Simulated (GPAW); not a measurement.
**Converging the SCF threshold: PbS (I4mm, 2 atoms in the cell)**

```
CELL_PARAMETERS angstrom
      0.00000     2.95515     2.95515
      2.95515     0.00000     2.95515
      2.95515     2.95515     0.00000
ATOMIC_POSITIONS crystal
  Pb 0.00846 0.00846 0.99154
  S  0.50000 0.50000 0.50000
```

Level of theory: PBEsol, GPAW PAW datasets PBEsol (made by gpaw-setup) (plane waves; GPAW).

Base settings: mode = pw; ecut = 600 eV; xc = PBEsol; kpts = 5 5 5; mesh shift (steps) = 0 0 0; occupations.name = fermi-dirac; occupations.width = 0.02 eV; nbands = -4; convergence.bands = -2; symmetry.symmorphic = false.

Moved along: convergence.density, convergence.eigenstates.

The mesh stays at the base's, so the ladder's end is converged at best in this setting alone.

Only quantities that move along the ladder and can be compared are tabulated.

The count of work is k-points × plane waves × bands × iterations; it is no time. 

The starting cell has typed, rounded lattice constants, without a prior relaxation at this level. Its lattice was rescaled by up to half a per cent. One atom was moved a little off its site on purpose.

| convergence.energy | largest difference of a force vector from the last step's (eV/Å) | count of work / last |
|---|---|---|
| 0.005 eV/electron | 0.019 | 0.15 |
| 0.0005 eV/electron | 0.021 | 0.17 |
| 5e-05 eV/electron | 0.001 | 0.24 |
| 5e-06 eV/electron | 0.001 | 0.27 |
| 5e-07 eV/electron | 0.000 | 0.34 |
| 5e-08 eV/electron | 0.000 | 0.35 |
| 5e-09 eV/electron | 0.000 | 0.41 |
| 5e-10 eV/electron | 0.000 | 0.47 |
| 5e-12 eV/electron | 0.000 | 0.51 |
| 5e-14 eV/electron | 0.000 | 1.0 |

Coarsest convergence.energy that holds the forces within 0.005 eV/Å of the last step, with all finer ones: 5e-05 eV/electron, at 0.24 of the last step's count of work; the step before is off by 0.021 eV/Å.
